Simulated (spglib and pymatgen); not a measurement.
# Ti6O structure problem

A powder of Ti₆O is trigonal.

Simulated powder pattern, Cu Kα, λ = 1.54184 Å (kinematic, ideal powder, no thermal factors, no anomalous dispersion; the 18 strongest lines at most, above 1 %, up to 2θ = 90°):

```tsv
2θ (°)	I/Imax (%)
22.20	2.7
35.16	19
38.07	22
40.15	100
52.78	17
63.08	17
70.19	15
74.32	1.8
76.11	14
77.46	12
81.43	2.2
86.70	3.5
```

Problem. Assign Miller indices and find the cell.

Solution. Centring P, a = 5.105 Å, b = 5.105 Å, c = 9.455 Å, α = 90.00°, β = 90.00°, γ = 120.00°. Lines: 22.20° (1 0 -1 1), 35.16° (1 1 -2 0), 38.07° (0004), 40.15° (2 -1 -1 2)+(1 1 -2 2), 52.78° (1 1 -2 4)+(2 -1 -1 4), 63.08° (3 0 -3 0), 70.19° (2 -1 -1 6)+(1 1 -2 6), 74.32° (2 2 -4 0), 76.11° (3 0 -3 4), 77.46° (2 2 -4 2)+(4 -2 -2 2), 81.43° (0008), 86.70° (4 -2 -2 4)+(2 2 -4 4). The structure behind the pattern has space group P-31c (No. 163); the lines alone need not fix it.

Coordinates from mp-554098 of the Materials Project (computed, not measured). (spglib and pymatgen; tolerance 0.01 Å.)
